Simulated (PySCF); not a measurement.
Gas-phase reaction: 3 SiH2(NH2)2 + 3 (CH3)2Si ⇌ H2SiNH + 5 H3SiNH2 + 2 C3H4 (allene)

Method: PySCF energies (xtb for GFN2) plus ideal-gas RRHO corrections (1 bar). † marks an energy on the PBE0/def2-TZVP geometry and frequencies; other levels use their own. MP2 freezes the core. 6-31G* has spherical d functions here. All species are closed-shell singlets. B3LYP is the form with VWN-RPA correlation. No R ln 2 is added for the mirror-image form of SiH2(NH2)2, (CH3)2Si. SiH2(NH2)2, (CH3)2Si, H2SiNH, H3SiNH2: computed as isolated molecules; such fragments, hydroxides, amides, oligomers or adducts are transient or little studied in the gas. MP2 isn't extrapolated to the basis-set limit; its ΔH°(298 K) is 284.0 kJ in def2-SVP and 317.9 kJ in def2-TZVPP. The harmonic model lacks anharmonicity and excited electronic states, which grow with temperature; levels with a mode under 35 cm⁻¹ are left out. Internal rotation in SiH2(NH2)2, (CH3)2Si, H3SiNH2 is treated as a harmonic vibration of one conformer, which makes the entropy rough.

```json
[
 {"level": "B3LYP/6-31G*", "ΔE electronic, kJ": "351", "ΔH°(298 K), kJ": "275", "ΔS°(298 K), J/K": "280", "ΔG°(2500 K), kJ": "-377"},
 {"level": "GFN2-xTB", "ΔE electronic, kJ": "-39", "ΔH°(298 K), kJ": "-135", "ΔS°(298 K), J/K": "265", "ΔG°(2500 K), kJ": "-806"},
 {"level": "HF/6-31G*", "ΔE electronic, kJ": "368", "ΔH°(298 K), kJ": "290", "ΔS°(298 K), J/K": "275", "ΔG°(2500 K), kJ": "-350"},
 {"level": "HF/def2-TZVP†", "ΔE electronic, kJ": "309", "ΔH°(298 K), kJ": "234", "ΔS°(298 K), J/K": "292", "ΔG°(2500 K), kJ": "-445"},
 {"level": "MP2/def2-SVP†", "ΔE electronic, kJ": "359", "ΔH°(298 K), kJ": "284", "ΔS°(298 K), J/K": "292", "ΔG°(2500 K), kJ": "-394"},
 {"level": "MP2/def2-TZVPP†", "ΔE electronic, kJ": "393", "ΔH°(298 K), kJ": "318", "ΔS°(298 K), J/K": "292", "ΔG°(2500 K), kJ": "-361"},
 {"level": "PBE/def2-TZVP†", "ΔE electronic, kJ": "367", "ΔH°(298 K), kJ": "293", "ΔS°(298 K), J/K": "292", "ΔG°(2500 K), kJ": "-386"}
]
```
ΔH° is lowest at GFN2-xTB and highest at MP2/def2-TZVPP†. No reference value is set beside these.
